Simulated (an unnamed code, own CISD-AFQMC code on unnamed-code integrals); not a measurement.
H2NS, SMILES `[NH+]S` (lower singlet; H–N–S–H torsion 0°) (charge 1, multiplicity 1). This singlet lies 1.32 eV below the relaxed triplet at the level composite: frozen-core CCSD(T) with HF/cc-pV5Z and the correlation energy extrapolated as X^-3 from cc-pVQZ and cc-pV5Z, plus phaseless AFQMC minus CCSD(T) in cc-pVTZ // PBE0-D3(BJ)/def2-TZVP (unnamed code), with a statistical error of ±0.02 eV.

Cartesian coordinates (Å):
SMILES: [NH+]S
```xyz
4

N     -0.8118     0.4215     0.0039
S      0.6742     0.6804     0.0161
H     -1.1553    -0.5484    -0.0160
H      1.2929    -0.5534    -0.0039
```
Charge +1, spin multiplicity 1.

Frozen-core energies in cc-pVTZ from the unnamed code at a geometry from PBE0-D3(BJ)/def2-TZVP; the HF reference has <S^2> = 0.00 (restricted, and unstable towards unrestricted orbitals) and the T1 diagnostic is 0.020.

```csv
level,energy (Ha),difference from CCSDT(Q) (mHa)
HF,-452.81028,413.54
MP2,-453.17840,45.42
CCSD,-453.20182,22.00
CCSD(T),-453.22166,2.16
CCSDT,-453.22217,1.65
"phaseless AFQMC, CISD trial (own CISD-AFQMC code on the unnamed code integrals; ±0.40 mHa)",-453.22296,0.87
CCSDT(Q),-453.22382,0.00
```
